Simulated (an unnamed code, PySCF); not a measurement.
C3H9Al, SMILES C[CH](C)[AlH2]. Atoms are numbered in the order given.

```xyz
13

Al    -0.5194     1.3978     0.3658
H     -1.2062     1.6546     1.7835
H     -0.2062     2.6401    -0.5860
C     -0.1352    -0.4434    -0.2377
C      0.0663    -1.4369     0.9081
C      0.9856    -0.5295    -1.2754
H     -1.0825    -0.7199    -0.7514
H      0.1479    -2.4744     0.5369
H      0.9943    -1.2286     1.4677
H     -0.7607    -1.4122     1.6355
H      0.8232     0.1512    -2.1263
H      1.0831    -1.5511    -1.6847
H      1.9649    -0.2706    -0.8377
```
Charge 0, spin multiplicity 1.

Geometry optimised at PBE0-D3(BJ)/def2-SVP.

Two levels are set side by side: PBE-D3(BJ)/def2-SVP (unnamed code) and PBE0-D3(BJ)/def2-SVP (unnamed code). Each level has its own optimised geometry; the coordinates shown are those of the second. Frequencies come from the Hessian of PySCF at each geometry. Differences are taken from unrounded values.

| quantity | PBE0-D3(BJ) |
|---|---|
| mean bond length (Å) | 1.330 |
| bond Al1–C4 (Å) | 1.975 |
| bond C4–C5 (Å) | 1.530 |
| bond C4–C6 (Å) | 1.530 |
| bond Al1–H2 (Å) | 1.596 |
| bond Al1–H3 (Å) | 1.596 |
| bond C4–H7 (Å) | 1.113 |
| bond C5–H8 (Å) | 1.105 |
| bond C5–H9 (Å) | 1.103 |
| bond C5–H10 (Å) | 1.102 |
| bond C6–H11 (Å) | 1.102 |
| bond C6–H12 (Å) | 1.105 |
| bond C6–H13 (Å) | 1.103 |
| highest harmonic wavenumber (cm⁻¹) | 3131 |
| mean harmonic wavenumber (cm⁻¹) | 1403 |
| zero-point energy (kcal/mol) | 66.18 |

### Question
What does PBE-D3(BJ) give, and how far is it from PBE0-D3(BJ)? (Estimate from the structure and the level; the computed values follow.)

### Answer

```csv
quantity,PBE-D3(BJ),PBE-D3(BJ) minus PBE0-D3(BJ)
mean bond length (Å),1.339,0.009
bond Al1–C4 (Å),1.987,0.012
bond C4–C5 (Å),1.538,0.009
bond C4–C6 (Å),1.538,0.009
bond Al1–H2 (Å),1.607,0.011
bond Al1–H3 (Å),1.607,0.011
bond C4–H7 (Å),1.121,0.009
bond C5–H8 (Å),1.113,0.009
bond C5–H9 (Å),1.112,0.008
bond C5–H10 (Å),1.110,0.008
bond C6–H11 (Å),1.110,0.008
bond C6–H12 (Å),1.113,0.009
bond C6–H13 (Å),1.112,0.008
highest harmonic wavenumber (cm⁻¹),3042,-89
mean harmonic wavenumber (cm⁻¹),1358,-45
zero-point energy (kcal/mol),64.07,-2.11
```

Exact exchange shortens and stiffens bonds; PBE has none. Differences between two approximate levels are no errors against the true value.
